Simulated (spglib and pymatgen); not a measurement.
Given:

```xyz
10
Lattice="0.0000 5.0040 5.0040 5.0040 0.0000 5.0040 5.0040 5.0040 0.0000" Properties=species:S:1:pos:R:3 pbc="T T T"
Cs     2.5020     2.5020     2.5020
Cs     7.5060     7.5060     7.5060
Hg     5.0040     5.0040     5.0040
Mo     0.0000     0.0000     0.0000
F      5.0040     5.0040     1.9864
F      5.0040     5.0040     8.0216
F      1.9864     5.0040     5.0040
F      8.0216     5.0040     5.0040
F      5.0040     1.9864     5.0040
F      5.0040     8.0216     5.0040
```

### Question
Determine the space group and list the independent atoms.

### Answer
Cubic, point group m-3m, Pearson symbol cF40; the primitive cell holds 10 atoms. Sites, in one of the equivalent choices of origin:

Space group Fm-3m (No. 225); a = 10.008 Å, b = 10.008 Å, c = 10.008 Å, α = 90.00°, β = 90.00°, γ = 90.00°

```csv
atom,site,symmetry,x,y,z
Cs,8c,-43m,0.2500,0.2500,0.2500
Hg,4b,m-3m,0.5000,0.5000,0.5000
Mo,4a,m-3m,0.0000,0.0000,0.0000
F,24e,4m.m,0.0000,0.0000,0.1985
```

Coordinates from mp-1113177 of the Materials Project (computed, not measured). Analysis: spglib and pymatgen, 0.01 Å.
